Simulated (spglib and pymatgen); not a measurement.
```cif
data_La3Pd3Sn3
_chemical_formula_sum 'La3 Sn3 Pd3'
_space_group_name_H-M_alt 'P-62m'
_space_group_IT_number 189
_space_group_name_Hall 'P -6 -2'
_cell_length_a 7.69852
_cell_length_b 7.69852
_cell_length_c 4.21640
_cell_angle_alpha 90.000
_cell_angle_beta 90.000
_cell_angle_gamma 120.000
loop_
_atom_site_label
_atom_site_type_symbol
_atom_site_symmetry_multiplicity
_atom_site_Wyckoff_symbol
_atom_site_fract_x
_atom_site_fract_y
_atom_site_fract_z
_atom_site_occupancy
La1 La 3 f 0.00000 0.58466 0.00000 1
Sn1 Sn 3 g 0.75335 0.75335 0.50000 1
Pd1 Pd 2 d 0.33333 0.66667 0.50000 1
Pd2 Pd 1 a 0.00000 0.00000 0.00000 1
```

Q: How many optical modes are there at Γ, of which symmetry, and which show in IR and Raman spectra?

A: Point group -6m2, 9 atoms in the primitive cell, 27 modes. Γ = 2A1' + 2A2' + 7E' + A1'' + 4A2'' + 2E''. Acoustic: E' + A2''. IR active: 6E' + 3A2''. Raman active: 2A1' + 6E' + 2E''. Silent: 2A2' + A1''. (Labels as in phonopy's character tables, standard setting.)

Coordinates from mp-12510 of the Materials Project (computed, not measured). Analysis: spglib and pymatgen, 0.01 Å.
